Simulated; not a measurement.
# Ta2CCl2 MXene bilayer (AA) in a perpendicular field, part 3 of 3

Aim: how the Ta2CCl2 MXene bilayer (AA) screens a field along its normal, and what the field does to its bands. A positive field points along +c.

Plane-wave DFT, PBE-D3(BJ), built-in PAW.

So far. Step 8 (Atoms held, field 0.3 V/Å): The dipole is 0.249 e·Å.

**9. Response, atoms held**

This step: plane-wave DFT, PBE-D3(BJ), built-in PAW; response to a field along the normal, atoms held.

The dipoles give the slope, and the difference of two potentials shows where the field is screened.

Numbers from this step:

| Item | Value |
| --- | --- |
| equivalent conductor thickness p/(ε₀AE) | 16.05 Å |
| distance between the outer atoms | 14.54 Å |

Table of dipole of the cell by applied field:

```
applied field (V/Å)  dipole of the cell (e·Å)
             -0.050                   -0.0414
              0.000                         0
              0.050                    0.0414
              0.100                    0.0829
              0.200                     0.166
              0.300                     0.249
```

Local field over the applied field, running mean. From the potentials at -0.05 and 0.05 V/Å; running mean over 2.5 Å. Table of local field over applied field by z:

| z (Å) | local field over applied field |
| --- | --- |
| 5 | 0.997 |
| 6 | 0.978 |
| 7 | 0.854 |
| 8 | 0.535 |
| 9 | 0.231 |
| 10 | 0.0948 |
| 11 | 0.0513 |
| 12 | -0.00168 |
| 13 | -0.00562 |
| 14 | 2.3e-4 |
| 15 | 0.00482 |
| 16 | 0.00918 |
| 17 | 0.00755 |
| 18 | 0.00227 |
| 19 | -0.00128 |
| 20 | -0.00736 |
| 21 | 0.0199 |
| 22 | 0.0702 |
| 23 | 0.137 |
| 24 | 0.353 |
| 25 | 0.696 |
| 26 | 0.936 |
| 27 | 0.992 |
| 28 | 0.999 |

The induced electron density oscillates, so the rows of the table below give means over windows of 2.6 Å about each position, cut where the curve ends. Its maxima inside the range that stand out by 2 % of the span (Å: e/Å³ per V/Å): 8.1: 0.00377, 10.7: 0.00127, 13.0: 1.0e-4, 20.2: 2.8e-4, 22.7: 0.00102. Its minima: 9.8: -0.00102, 12.3: -2.8e-4, 19.5: -1.0e-4, 21.8: -0.00127, 24.4: -0.00377.

Electrons, planar mean, per unit field. The induced electron density by z; means over each step:

```csv
z (Å),induced electron density (e/Å³ per V/Å)
5.35,6.8e-5
7.95,0.00190
10.55,2.0e-4
13.15,-4.5e-5
15.75,-1.9e-5
18.35,1.6e-5
20.95,-3.2e-4
23.55,-0.00126
26.15,-5.5e-4
```

By hand: between -0.05 and 0.05 V/Å the dipole changes by 0.08288 e·Å, a slope of 0.8288 e·Å²/V. A perfect conductor of thickness t has p = ε₀AEt, so t = 180.95 × 0.8288 / 9.346 = 16.05 Å (e/ε₀ = 180.95 V·Å, A in Å²).

The induced dipole is that of a conductor 16.05 Å thick.

**10. A changed input**

This step: plane-wave DFT, PBE-D3(BJ), built-in PAW.

An input spoilt on purpose, to show how the run answers: it repeats the earlier run at 0.05 V/Å with efield.amplitude from 0.05 to 5.0, and scf.max_iter set to 50.

The input, input.yaml:

```yaml
crystal:
  lattice:
    - [3.2851309687, 0.0, 0.0]
    - [-1.6425654844, 2.8450068737, 0.0]
    - [0.0, 0.0, 32.5390331963]
  atoms:
    - { symbol: Cl, position: [0.3333333333, 0.6666666667, 0.2765908853] }
    - { symbol: Ta, position: [0.6666666667, 0.3333333333, 0.3323151437] }
    - { symbol: C, position: [0.0, 0.0, 0.3652675288] }
    - { symbol: Ta, position: [0.3333333333, 0.6666666667, 0.3982869002] }
    - { symbol: Cl, position: [0.6666666667, 0.3333333333, 0.4537600433] }
    - { symbol: Cl, position: [0.3333333333, 0.6666666667, 0.5462399567] }
    - { symbol: Ta, position: [0.6666666667, 0.3333333333, 0.6017130998] }
    - { symbol: C, position: [0.0, 0.0, 0.6347324712] }
    - { symbol: Ta, position: [0.3333333333, 0.6666666667, 0.6676848563] }
    - { symbol: Cl, position: [0.6666666667, 0.3333333333, 0.7234091147] }
kpoints:
  mp_grid: { grid: [18, 18, 1] }
  band_path:
    path: [[0, 0, 0], [0.5, 0, 0], [0.33333333, 0.33333333, 0], [0, 0, 0]]
    npoints: 16
hamiltonian:
  xc: pbe
  dispersion: d3bj
scf:
  occupations: { method: fermi_dirac, width: 0.05 }
  convergence: { dr2_threshold: 1.0e-10 }
  max_iter: 50
efield:
  axis: 3
  dipole_correction: true
  ramp_position: 0.97
  ramp_width: 0.06
  amplitude: 5.0
output:
  write_potential: true
  write_density: true
  volumetric_format: npy
```

The run is started by

```console
dft run input.yaml --threads 4 --pin off --max-ram 6144MiB --backend cpu --events-out ev --progress --plain --runs-dir out
```

Numbers of over 12 decimals in the logs are rounded to 6 here.

Output:

```text
[...]
Crystal: 10 atoms, lattice volume = 304.117 Å³
Basis set: ecut = 420 eV, 6073 PW (Γ)
Bands: 54, of which v1, the nominal top of the filled ones, is band 44 counted from 1 (43 counted from 0)
Symmetry: 6 space group operations
k-points: 37 of 324 (time reversal used)
[...]
SCF iter   1: F=—  HF=-44582.009040 eV  |F-HF|=—  |Δ(HF+E_count)|=         —  Δρ=6.94e-2  dr2=1.10e2  ethr=3.10e-3  p=4.598 e·Å  D=2.74e0 V/Å  ΔV_dip=-89.02 eV  dr2_dipole=4.71e1  V_vac-E_F(+/−)=39.36/3.80 eV  ⟨swp⟩=13.0  Hψ=13906  notcnv=0  defer=16
[...]
SCF iter  21: F=-44571.888278 eV  HF=-44571.888278 eV  |F-HF|=6.55e-11  |Δ(HF+E_count)|=  1.67e-10  Δρ=8.33e-8  dr2=7.03e-11  ethr=1.00e-12  p=4.342 e·Å  D=2.58e0 V/Å  ΔV_dip=-84.06 eV  dr2_dipole=1.74e-11  V_vac-E_F(+/−)=38.32/-1.89 eV  ⟨swp⟩=26.1  Hψ=15963  notcnv=0
WARN: efield: at this solve's end the planar-averaged density reaches 9.65e-3 e/Å³ inside the ramp window [0.9393, 0.1931] (bound 1e-5 e/Å³); the window's nearer edge stands 2.72 Å from this solve's nearest atom along the axis. Its free energy, forces, stress, dipole, levels and responses can be off, and this figure does not tell by how much. The cell may have no vacuum along `efield.axis`. A short vacuum, a low `basis.ecutwfc` or `basis.ecutrho_ratio` and negative occupations (`scf.occupations.method`) can put density there. See the manual's quickstart, § The vacuum guard
SCF 1 converged in 21 iterations: F = -44571.888278 eV  dr2 = 7.03e-11
[...]
SCF converged after 21 iterations
Free energy (F): -44571.888278 eV
[...]
Internal energy: -44571.860414 eV  (E = F + TS)
E sigma→0 (E₀):  -44571.874346 eV
Entropy (-TS):   -0.027864 eV (-2.786 meV/atom)
Fermi energy:    4.023553 eV
Dipole field:    D = 2.583255 V/Å  (p = 4.341565 e·Å, saw-weighted, corrected)
Work function:   not extracted (applied field tilts the vacuum); planar V_es + V_field profile in the machine report
[...]
Vacuum region:   at the solve's end the planar-averaged density reaches 9.65e-3 e/Å³ inside the ramp window [0.9393, 0.1931] (bound 1e-5 e/Å³)
[...]
--- Band table (eV; the first three rows and the last of 37) ---
  k-point 0: bands = [... 40 lower, 2.2287, 2.2287, 2.3504, 2.3504, 3.4813, 3.7746, 3.8241, 5.1414, ... 6 higher]
  k-point 1: bands = [... 40 lower, 2.1648, 2.3078, 2.3128, 2.4473, 3.4879, 3.7905, 3.8755, 4.9591, ... 6 higher]
  k-point 2: bands = [... 40 lower, 1.9522, 2.1242, 2.5405, 2.6933, 3.5103, 3.8327, 3.9952, 4.8455, ... 6 higher]
  k-point 36: bands = [... 40 lower, 2.9398, 3.2646, 3.2865, 3.3340, 3.4446, 3.6050, 5.6345, 6.1304, ... 6 higher]
```

Wall time 20 s (4 threads of AMD EPYC 9R45, shared host); peak memory 1.1 GiB.

| quantity | this run | earlier run | difference |
| --- | --- | --- | --- |
| dipole along the normal (e·Å) | 4.342 | 0.04144 | 4.3 |

The applied field differs between the two, so the dipoles differ in any case.

In so strong a field the program warns of density in the ramp of the sawtooth; these numbers are not the system's.

**11. Varying the input: efield.ramp_width = 0.15**

Another changed input: it repeats the earlier run at 0.05 V/Å with efield.ramp_width from 0.06 to 0.15.

Changes to input.yaml since step 10:

```diff
@@ -27,3 +27,2 @@
   convergence: { dr2_threshold: 1.0e-10 }
-  max_iter: 50
 efield:
@@ -32,4 +31,4 @@
   ramp_position: 0.97
-  ramp_width: 0.06
-  amplitude: 5.0
+  ramp_width: 0.15
+  amplitude: 0.05
 output:
```

Output:

```text
[...]
Crystal: 10 atoms, lattice volume = 304.117 Å³
Basis set: ecut = 420 eV, 6073 PW (Γ)
Bands: 54, of which v1, the nominal top of the filled ones, is band 44 counted from 1 (43 counted from 0)
Symmetry: 6 space group operations
k-points: 37 of 324 (time reversal used)
[...]
SCF iter   1: F=—  HF=-44568.779421 eV  |F-HF|=—  |Δ(HF+E_count)|=         —  Δρ=6.65e-2  dr2=3.43e1  ethr=3.10e-3  p=0.042 e·Å  D=2.53e-2 V/Å  ΔV_dip=-0.82 eV  dr2_dipole=1.54e-4  V_vac-E_F(+/−)=6.44/5.91 eV  ⟨swp⟩=8.6  Hψ=9781  notcnv=0  defer=4
[...]
SCF iter  11: F=-44561.267489 eV  HF=-44561.267489 eV  |F-HF|=5.09e-11  |Δ(HF+E_count)|=  1.46e-11  Δρ=6.89e-8  dr2=1.32e-11  ethr=1.00e-12  p=0.041 e·Å  D=2.47e-2 V/Å  ΔV_dip=-0.80 eV  dr2_dipole=7.17e-14  V_vac-E_F(+/−)=3.98/3.43 eV  ⟨swp⟩=12.2  Hψ=8144  notcnv=0
SCF 1 converged in 11 iterations: F = -44561.267489 eV  dr2 = 1.32e-11
[...]
SCF converged after 11 iterations
Free energy (F): -44561.267489 eV
[...]
Internal energy: -44561.244472 eV  (E = F + TS)
E sigma→0 (E₀):  -44561.255980 eV
Entropy (-TS):   -0.023017 eV (-2.302 meV/atom)
Fermi energy:    5.605384 eV
Dipole field:    D = 0.024653 V/Å  (p = 0.041433 e·Å, saw-weighted, corrected)
Work function:   not extracted (applied field tilts the vacuum); planar V_es + V_field profile in the machine report
[...]
--- Band table (eV; the first three rows and the last of 37) ---
  k-point 0: bands = [... 40 lower, 3.8266, 3.8266, 3.8292, 3.8292, 5.1827, 5.1945, 6.7629, 6.7629, ... 6 higher]
  k-point 1: bands = [... 40 lower, 3.7655, 3.7703, 3.9121, 3.9163, 5.1913, 5.2113, 6.5722, 6.5813, ... 6 higher]
  k-point 2: bands = [... 40 lower, 3.5583, 3.5648, 4.1422, 4.1487, 5.2148, 5.2561, 6.3433, 6.4211, ... 6 higher]
  k-point 36: bands = [... 40 lower, 4.5441, 4.6562, 4.9295, 4.9309, 4.9383, 4.9398, 7.2463, 7.4994, ... 6 higher]
```

The job ended after 11 s (4 threads; peak memory 1.1 GiB).

This step gave:

```
energy at zero smearing : -44561.2560 eV
dipole along the normal : 0.04143 e·Å
```

The electronic bands at the labelled points (eV, zero at the Fermi level):

```
  point  band 41  band 42  band 43  band 44  band 45  band 46  band 47  band 48
      Γ    -1.78    -1.78    -1.78    -1.78    -0.42    -0.41     1.16     1.16
halfway    -3.00    -2.97    -0.50    -0.49    -0.28    -0.16     0.72     0.95
      M    -3.93    -3.90     1.39     1.39     1.52     1.52     1.67     1.85
halfway    -2.70    -2.66     0.13     0.15     0.76     0.78     1.75     1.81
      K    -1.06    -0.95    -0.68    -0.67    -0.67    -0.67     1.64     1.89
halfway    -2.47    -2.36    -1.46    -1.45     0.64     0.82     1.19     1.21
      Γ    -1.78    -1.78    -1.78    -1.78    -0.42    -0.41     1.16     1.16
```

```
                     quantity  this run  earlier run  difference
dipole along the normal (e·Å)   0.04143      0.04144     -6.2e-6
```

The dipole moves by under 0.5 % or 5e-5 e·Å.

Of the bands kept, 4 cross the Fermi level on this path.

**12. Summary of results**

```json
{"gap without field": "none", "work function, upper face": "3.65 eV", "equivalent conductor thickness, atoms held": "16.0 Å"}
```

**Reading.** The induced dipole equals that of a perfect conductor 16.05 Å thick, while the outer atoms lie 14.54 Å apart. There is no gap over 0.03 eV, with or without the field. The main runs have no spin polarisation; a magnetic state could lie lower and would change these results. Spin-orbit coupling is left out, which matters for the bands of elements this heavy. The MXene's terminations sit over the metal atoms of its far layer; the site over carbon or nitrogen, which some compounds prefer, was not run.

[Logs are printed without paths, hosts, clocks, repeated set-up lines and the standing remarks that a program may print on its own settings, such as how far it seeks lower states.]

[Hosts, paths, dates, database ids (printed as entryN), source tags and the programs' standing remarks are cut or masked in the printed files.]

[Maps of the electrostatic potential energy from the program leave out the sawtooth potential of an applied field or a dipole correction, so their vacuum need not be flat; planar profiles and work functions include it.]
